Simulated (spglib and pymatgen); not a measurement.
```
CELL_PARAMETERS angstrom
      1.96774     1.13608    10.21751
     -1.96774     1.13608    10.21751
      0.00000    -2.27216    10.21751
ATOMIC_POSITIONS crystal
  Gd 0.38038 0.38038 0.38038
  Gd 0.61962 0.61962 0.61962
  Zn 0.80372 0.80372 0.80372
  Zn 0.19628 0.19628 0.19628
  P  0.11248 0.11248 0.11248
  P  0.88752 0.88752 0.88752
  O  0.69470 0.69470 0.69470
  O  0.30530 0.30530 0.30530
```

Problem. Compute the reciprocal basis b1, b2, b3 (a_i·b_j = 2π δ_ij).

Solution. rows in 1/Å:
```
 1.5965   0.9218   0.2050
-1.5965   0.9218   0.2050
 0.0000  -1.8435   0.2050
```

Zone volume 1.810 Å⁻³.

Problem. How many irreducible k-points remain of a Γ-centred 8×8×8 mesh, with time reversal?

Solution. 65 of 512.

Problem. Which high-symmetry points and path would a band plot use?

Solution. Several could match; the one computed here: the path of Hinuma et al. (seekpath, lattice type hR1): Γ–T, T–H_2, H_0–L, L–Γ, Γ–S_0, S_2–F, F–Γ.

```
point      k1       k2      k3
-----  ------  -------  ------
Γ      0.0000   0.0000  0.0000
T      0.5000   0.5000  0.5000
H_2    0.8251   0.1749  0.5000
H_0    0.5000  -0.1749  0.1749
L      0.5000   0.0000  0.0000
S_0    0.3375  -0.3375  0.0000
S_2    0.6625   0.0000  0.3375
F      0.5000   0.0000  0.5000
```

The structure is the DFT-relaxed one (GGA, GGA+U or r2SCAN) of Materials Project entry mp-545506. (spglib and pymatgen; tolerance 0.01 Å.)
